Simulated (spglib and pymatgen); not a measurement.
Space group P-42₁c (No. 114); a = b = 8.1281 Å, c = 9.2974 Å, α = β = γ = 90.00°

| atom | site | symmetry | x | y | z |
|---|---|---|---|---|---|
| H | 8e | 1 | 0.3250 | 0.1636 | 0.2420 |
| Pb | 4c | 2.. | 0.0000 | 0.0000 | 0.2801 |
| Pb | 8e | 1 | 0.1235 | 0.3005 | 0.0021 |
| O | 8e | 1 | 0.0820 | 0.8074 | 0.1266 |
| O | 8e | 1 | 0.2529 | 0.1091 | 0.1714 |

Task: Generate every atomic position in the conventional cell.

Result: 36 atoms, in fractional coordinates:

| atom | x | y | z |
|---|---|---|---|
| H | 0.1636 | 0.6750 | 0.7580 |
| H | 0.1750 | 0.6636 | 0.2580 |
| H | 0.3250 | 0.1636 | 0.2420 |
| H | 0.3364 | 0.1750 | 0.7420 |
| H | 0.6636 | 0.8250 | 0.7420 |
| H | 0.6750 | 0.8364 | 0.2420 |
| H | 0.8250 | 0.3364 | 0.2580 |
| H | 0.8364 | 0.3250 | 0.7580 |
| Pb | 0.0000 | 0.0000 | 0.2801 |
| Pb | 0.0000 | 0.0000 | 0.7199 |
| Pb | 0.5000 | 0.5000 | 0.2199 |
| Pb | 0.5000 | 0.5000 | 0.7801 |
| Pb | 0.1235 | 0.3005 | 0.0021 |
| Pb | 0.1995 | 0.3765 | 0.5021 |
| Pb | 0.3005 | 0.8765 | 0.9979 |
| Pb | 0.3765 | 0.8005 | 0.4979 |
| Pb | 0.6235 | 0.1995 | 0.4979 |
| Pb | 0.6995 | 0.1235 | 0.9979 |
| Pb | 0.8005 | 0.6235 | 0.5021 |
| Pb | 0.8765 | 0.6995 | 0.0021 |
| O | 0.0820 | 0.8074 | 0.1266 |
| O | 0.1926 | 0.0820 | 0.8734 |
| O | 0.3074 | 0.5820 | 0.6266 |
| O | 0.4180 | 0.3074 | 0.3734 |
| O | 0.5820 | 0.6926 | 0.3734 |
| O | 0.6926 | 0.4180 | 0.6266 |
| O | 0.8074 | 0.9180 | 0.8734 |
| O | 0.9180 | 0.1926 | 0.1266 |
| O | 0.1091 | 0.7471 | 0.8286 |
| O | 0.2471 | 0.6091 | 0.3286 |
| O | 0.2529 | 0.1091 | 0.1714 |
| O | 0.3909 | 0.2471 | 0.6714 |
| O | 0.6091 | 0.7529 | 0.6714 |
| O | 0.7471 | 0.8909 | 0.1714 |
| O | 0.7529 | 0.3909 | 0.3286 |
| O | 0.8909 | 0.2529 | 0.8286 |

Structure: Materials Project mp-28475, relaxed with DFT. By spglib and pymatgen, symprec 0.01 Å.
